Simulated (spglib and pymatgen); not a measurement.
Space group P4/mnc (No. 128); a = b = 7.4560 Å, c = 11.1408 Å, α = β = γ = 90.00°

| atom | site | symmetry | x | y | z |
|---|---|---|---|---|---|
| K | 4d | 2.22 | 0.0000 | 0.5000 | 0.2500 |
| Te | 2a | 4/m.. | 0.0000 | 0.0000 | 0.0000 |
| Br | 8h | m.. | 0.1959 | 0.3071 | 0.0000 |
| Br | 4e | 4.. | 0.0000 | 0.0000 | 0.2446 |

**Question.** Decompose the zone-centre vibrations into irreducible representations and say which are IR or Raman active.

**Answer.** Point group 4/mmm, 18 atoms in the primitive cell, 54 modes. Γ = 3A1g + 4A2g + 3B1g + 2B2g + 6Eg + 3A1u + 4A2u + 2B1u + B2u + 10Eu. Acoustic: A2u + Eu. IR active: 3A2u + 9Eu. Raman active: 3A1g + 3B1g + 2B2g + 6Eg. Silent: 4A2g + 3A1u + 2B1u + B2u. (Labels as in phonopy's character tables, standard setting.)

**Question.** Which tensor components does the point group allow?

**Answer.** 
- Point group: 4/mmm
- Centre of inversion: yes
- Chiral (Sohncke) group: no
- Spontaneous polarisation: forbidden
- Dielectric tensor: 2 independent; non-zero ε11, ε22, ε33
- Piezoelectric tensor: all zero
- Elastic tensor: 6 independent; non-zero C11, C12, C13, C22, C23, C33, C44, C55, C66

(Cartesian frame: a along x, b in the xy plane; Voigt indices.)

The structure is the DFT-relaxed one (GGA, GGA+U or r2SCAN) of Materials Project entry mp-23411. (spglib and pymatgen; tolerance 0.01 Å.)
